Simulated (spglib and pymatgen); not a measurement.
Space group P-4m2 (No. 115); a = b = 3.9955 Å, c = 9.7703 Å, α = β = γ = 90.00°

| atom | site | symmetry | x | y | z |
|---|---|---|---|---|---|
| Nd | 2g | 2mm. | 0.0000 | 0.5000 | 0.2505 |
| Fe | 1d | -4m2 | 0.0000 | 0.0000 | 0.5000 |
| Fe | 1a | -4m2 | 0.0000 | 0.0000 | 0.0000 |
| Fe | 1c | -4m2 | 0.5000 | 0.5000 | 0.5000 |
| Co | 1b | -4m2 | 0.5000 | 0.5000 | 0.0000 |
| Si | 2g | 2mm. | 0.5000 | 0.0000 | 0.1134 |
| Si | 2g | 2mm. | 0.5000 | 0.0000 | 0.3882 |

Task: How many optical modes are there at Γ, of which symmetry, and which show in IR and Raman spectra?

Result: Point group -42m, 10 atoms in the primitive cell, 30 modes. Γ = 3A1 + 7B2 + 10E. Acoustic: B2 + E. IR active: 6B2 + 9E. Raman active: 3A1 + 6B2 + 9E. Silent: none. (Labels as in phonopy's character tables, standard setting.)

The structure is the DFT-relaxed one (GGA, GGA+U or r2SCAN) of Materials Project entry mp-1220405. By spglib and pymatgen, symprec 0.01 Å.
